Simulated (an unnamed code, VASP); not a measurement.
# Cross-check of ZrF3 between VASP and the unnamed code, part 2 of 2

Wanted: the spread between two codes on one cell, functional and k mesh. Of the first pair: The structure shown is the start of the unnamed-code relaxation below; VASP solves that cell, so the two are compared at the walk's first step.

VASP 6.6.1 and the unnamed code.

So far: Starting point; the unnamed code: relaxation, PBEsol; VASP: single point, PBEsol, start cell, pair 1.

### Step 4. Differences

Known differences besides the potentials themselves: the unnamed code cuts the interaction across the vacuum, VASP repeats the sheet with a dipole correction (LDIPOL); the cutoff is 420 eV in the unnamed code and 520 eV in VASP; the unnamed code makes its cores anew for this functional, VASP keeps those of its PBE data sets. Total energies have different zeros and are not compared.

Forces (eV/Å; atoms numbered as in POSCAR):

```
atom         unnamed x, y, z            VASP x, y, z
 Zr1     0.000, 0.000, 0.000     0.000, 0.000, 0.000
 Zr2     0.000, 0.000, 0.000     0.000, 0.000, 0.000
  F3    -1.219, 0.000, 1.739    -1.266, 0.000, 1.809
  F4    0.609, -1.055, 1.739    0.633, -1.096, 1.809
  F5     0.609, 1.055, 1.739     0.633, 1.096, 1.809
  F6    1.219, 0.000, -1.739    1.266, 0.000, -1.809
  F7   -0.609, 1.055, -1.739   -0.633, 1.096, -1.809
  F8  -0.609, -1.055, -1.739  -0.633, -1.096, -1.809
```

The forces differ by 42 meV/Å r.m.s., which is 3.8 % of the r.m.s. force of 1.104 eV/Å (both taken over all components). Where the cell holds vacuum, a pressure given here is an average over it and none of the material.

### Step 5. The unnamed code: relaxation, PBEsol

This run makes the geometry at which the two programs are then compared.

The structure compared here is the end of the unnamed-code relaxation.

This is the run of step 2 again, met here at its other cell.

### Step 6. VASP: single point, PBEsol, relaxed cell, pair 2

The same cell, functional, mesh and smearing now go to VASP, with its own data sets.

File INCAR:

```
SYSTEM = ZrF3
PREC = Accurate
ENCUT = 520
EDIFF = 1E-06
NELM = 120
ISMEAR = -1
SIGMA = 0.02
LREAL = .FALSE.
ALGO = Normal
GGA = PS
NBANDS = 41
LASPH = .TRUE.
LORBIT = 11
LWAVE = .FALSE.
LCHARG = .FALSE.
ISIF = 2
LDIPOL = .TRUE.
IDIPOL = 3
DIPOL = 0.5 0.5 0.322
LVHAR = .TRUE.
GGA_COMPAT = .FALSE.
NELMDL = -8
KPAR = 2
```

File POSCAR:

```
ZrF3
1.0
    5.3502974361      0.0000000000      0.0000000000
   -2.6751487181      4.6334934975      0.0000000000
    0.0000000000      0.0000000000     28.4479999982
Zr F
2 6
Direct
    0.3333333333      0.6666666667      0.3220613049
    0.6666666667      0.3333333333      0.3220613049
    0.3417498331      0.0000000000      0.3634904702
    0.0000000000      0.3417498331      0.3634904702
    0.6582501669      0.6582501669      0.3634904702
    0.6582501669      0.0000000000      0.2806321396
    0.0000000000      0.6582501669      0.2806321396
    0.3417498331      0.3417498331      0.2806321396
```

File KPOINTS:

```
Automatic mesh
0
Gamma
6 6 1
0 0 0
```

The projector-augmented-wave data sets are Zr_sv and F (PBE family, release 64).

Started as:

```
mpirun -np 2 vasp_std
```

Numbers of over 12 decimals in the logs are rounded to 6 here.

The program printed:

```text
[banner, memory and clock lines left out]
running    2 mpi-ranks, on    1 nodes
[...]
[... a notice as in an earlier step ...]

 LDA part: xc-table for (Slater+PW92), standard interpolation
 POSCAR, INCAR and KPOINTS ok, starting setup
[...]
entering main loop
       N       E                     dE             d eps       ncg     rms          rms(c)
DAV:   1     0.711877442301E+03    0.71188E+03   -0.28835E+04   750   0.122E+03
DAV:   2     0.615477625814E+02   -0.65033E+03   -0.63417E+03   888   0.317E+02
DAV:   3    -0.559171597270E+02   -0.11746E+03   -0.11636E+03   802   0.135E+02
DAV:   4    -0.604023311030E+02   -0.44852E+01   -0.44508E+01   802   0.274E+01
[...]
DAV:  23    -0.551374059089E+02   -0.52404E-05   -0.19946E-07   464   0.179E-03    0.405E-04
DAV:  24    -0.551374095646E+02   -0.36558E-05   -0.87416E-08   464   0.124E-03    0.333E-04
DAV:  25    -0.551374105345E+02   -0.96983E-06   -0.19825E-08   459   0.678E-04
   1 F= -.55137411E+02 E0= -.55129353E+02  d E =-.161144E-01
```

From OUTCAR (step 6):

```text
  Total        0.2240117      0.2240117      0.0205649     -0.0000000      0.0000000      0.0000000
  in kB        0.5089125      0.5089125      0.0467195     -0.0000000      0.0000000      0.0000000
  external PRESSURE =       0.3548481 kB  Pullay stress =       0.0000000 kB

 POSITION                                       TOTAL-FORCE (eV/Angst)
 -----------------------------------------------------------------------------------
     -0.00000      3.08900      9.16200        -0.000000      0.000000     -0.000000
      2.67515      1.54450      9.16200         0.000000     -0.000000     -0.000000
      1.82846      0.00000     10.34058        -0.034163     -0.000000      0.044399
     -0.91423      1.58350     10.34058         0.017082     -0.029586      0.044399
      1.76092      3.05000     10.34058         0.017082      0.029586      0.044399
      3.52183      0.00000      7.98342         0.034163     -0.000000     -0.044399
     -1.76092      3.05000      7.98342        -0.017082      0.029586     -0.044399
      0.91423      1.58350      7.98342        -0.017082     -0.029586     -0.044399
 -----------------------------------------------------------------------------------
    total drift:                                0.000001      0.000001      0.000188

  FREE ENERGIE OF THE ION-ELECTRON SYSTEM (eV)
  ---------------------------------------------------
  free  energy   TOTEN  =       -55.1374105345 eV

  energy  without entropy=      -55.1212961376  energy(sigma->0) =      -55.12935334

[... 1 part as in an earlier step ...]

[... 2 further parts left out ...]
[key lines of the parts left out:]
E-fermi :  -2.4570
```

### Step 7. Comparison

Forces (eV/Å; atoms numbered as in POSCAR):

```
atom      unnamed x, y, z            VASP x, y, z
 Zr1  0.000, 0.000, 0.000     0.000, 0.000, 0.000
 Zr2  0.000, 0.000, 0.000     0.000, 0.000, 0.000
  F3  0.000, 0.000, 0.000    -0.034, 0.000, 0.044
  F4  0.000, 0.000, 0.000    0.017, -0.030, 0.044
  F5  0.000, 0.000, 0.000     0.017, 0.030, 0.044
  F6  0.000, 0.000, 0.000    0.034, 0.000, -0.044
  F7  0.000, 0.000, 0.000   -0.017, 0.030, -0.044
  F8  0.000, 0.000, 0.000  -0.017, -0.030, -0.044
```

The forces differ by 28 meV/Å r.m.s., where the r.m.s. force is 0.000 eV/Å in the unnamed code and 0.028 eV/Å in VASP: the atoms lie near their places of rest in the unnamed code, so a percentage would say little (all taken over all components). Where the cell holds vacuum, a pressure given here is an average over it and none of the material.

### Step 8. What came out

| Item | Value |
| --- | --- |
| r.m.s. force difference (single point, PBEsol, start cell, pair 1) | 3.8 % of the r.m.s. force |
| r.m.s. force difference (single point, PBEsol, relaxed cell, pair 2) | 28 meV/Å |

What this shows: The r.m.s. force difference is 28 meV/Å (single point, PBEsol, relaxed cell, pair 2), beyond the 12 meV/Å picked in this series as the mark of a large difference. What causes the difference of the single point, PBEsol, start cell, pair 1 pair stays open here. What causes the difference of the single point, PBEsol, relaxed cell, pair 2 pair stays open here. How closely two codes agree says nothing of how well the functional describes the real material.

[Lines on the potential files, build, host, timing and source positions are cut from VASP's logs without a mark.]

[Logs are printed without paths, hosts, clocks, repeated set-up lines and the standing remarks that a program may print on its own settings, such as how far it seeks lower states.]

[Hosts, paths, dates, database ids (printed as entryN), source tags and the programs' standing remarks are cut or masked in the printed files.]

[VASP runs that did not converge can be left out without a line of their own.]
